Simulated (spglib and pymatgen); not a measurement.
Data:

```xyz
12
Lattice="7.1571 0.0000 0.0000 0.0000 4.4864 0.0000 0.0000 0.0000 7.0546" Properties=species:S:1:pos:R:3 pbc="T T T"
Sm     6.9884     1.1216     1.3167
Sm     0.1687     3.3648     5.7378
Sm     3.7472     3.3648     4.8440
Sm     3.4098     1.1216     2.2106
Ge     2.1907     1.1216     6.2875
Ge     4.9664     3.3648     0.7670
Ge     1.3878     3.3648     2.7602
Ge     5.7692     1.1216     4.2943
Ru     1.0791     1.1216     4.0014
Ru     6.0780     3.3648     3.0532
Ru     2.4995     3.3648     0.4741
Ru     4.6576     1.1216     6.5805
```

### Question
Determine the space group and list the independent atoms.

### Answer
Orthorhombic, point group mmm, Pearson symbol oP12; the primitive cell holds 12 atoms. Sites, in one of the equivalent choices of origin:

Space group Pnma (No. 62); a = 7.157 Å, b = 4.486 Å, c = 7.055 Å, α = β = γ = 90.00°

| atom | site | symmetry | x | y | z |
|---|---|---|---|---|---|
| Sm | 4c | .m. | 0.4764 | 0.2500 | 0.3134 |
| Ge | 4c | .m. | 0.1939 | 0.7500 | 0.3913 |
| Ru | 4c | .m. | 0.1508 | 0.2500 | 0.5672 |

Structure: Materials Project mp-20655, relaxed with DFT. Analysis: spglib and pymatgen, 0.01 Å.
